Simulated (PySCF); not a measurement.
Gas-phase reaction: 3 ZrOCl2 + 6 Cl → 3 ZrCl4 + O3

Energies from PySCF, thermal terms from the rigid-rotor harmonic-oscillator model, ideal gas at 1 bar. † marks an energy on the PBE0/def2-TZVP geometry and frequencies. Open shells (unrestricted): Cl (multiplicity 2); the rest are closed-shell singlets. Spin-orbit splitting is ignored; it lowers the true energy and changes the entropy of Cl. B3LYP is the form with VWN-RPA correlation. Zr: scalar-relativistic def2 core potential, no spin-orbit coupling. ZrOCl2: computed as isolated molecules; such fragments, hydroxides, amides, oligomers or adducts are transient or little studied in the gas. Strong static correlation: O3.

BLYP/def2-TZVP† gives ΔH°(298 K) = -1310 kJ.

Q: What do LDA/def2-TZVP†, ωB97X-V/def2-TZVP†, B3LYP/def2-TZVP† give?

A: LDA/def2-TZVP†: -1752 kJ; ωB97X-V/def2-TZVP†: -1353 kJ; B3LYP/def2-TZVP†: -1286 kJ. For scale, ΔH°(298 K) is -1310 kJ at this level, -1367 kJ at ωB97M-V/def2-TZVP†, and runs from -1752 to -823 kJ over the 18 levels computed.
